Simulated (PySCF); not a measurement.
Gas-phase reaction: CH3SiH2 + CH3 ⇌ (CH3)2SiH2

Method: PySCF energies plus ideal-gas RRHO corrections (1 bar). † marks an energy on the PBE0/def2-TZVP geometry and frequencies; other levels use their own. MP2 and CCSD(T) freeze the core. Open shells (unrestricted): CH3SiH2 (multiplicity 2), CH3 (multiplicity 2); the rest are closed-shell singlets. B3LYP is the form with VWN-RPA correlation. CH3SiH2: computed as isolated molecules; such fragments, hydroxides, amides, oligomers or adducts are transient or little studied in the gas. MP2 isn't extrapolated to the basis-set limit; its ΔH°(298 K) is -364.7 kJ in def2-SVP and -380.4 kJ in def2-TZVPP. CCSD(T) isn't extrapolated to the basis-set limit; its ΔH°(298 K) is -354.3 kJ in def2-SVP and -368.2 kJ in def2-TZVPP. The harmonic model lacks anharmonicity and excited electronic states, which grow with temperature; levels with a mode under 35 cm⁻¹ are left out. Internal rotation in CH3SiH2, (CH3)2SiH2 is treated as a harmonic vibration of one conformer, which makes the entropy rough.

```csv
level,"ΔE electronic, kJ","ΔH°(298 K), kJ","ΔS°(298 K), J/K","ΔG°(1600 K), kJ"
B3LYP/def2-TZVP†,-367,-349,-165,-88
CCSD(T)/def2-TZVPP†,-386,-368,-165,-106
MP2/def2-SVP†,-382,-365,-165,-103
PBE/def2-SVP,-381,-364,-166,-102
PBE0/def2-QZVP†,-376,-359,-165,-97
ωB97X-V/def2-TZVP†,-400,-383,-165,-121
```
ΔH° is lowest at ωB97X-V/def2-TZVP† and highest at B3LYP/def2-TZVP†. No reference value is set beside these.
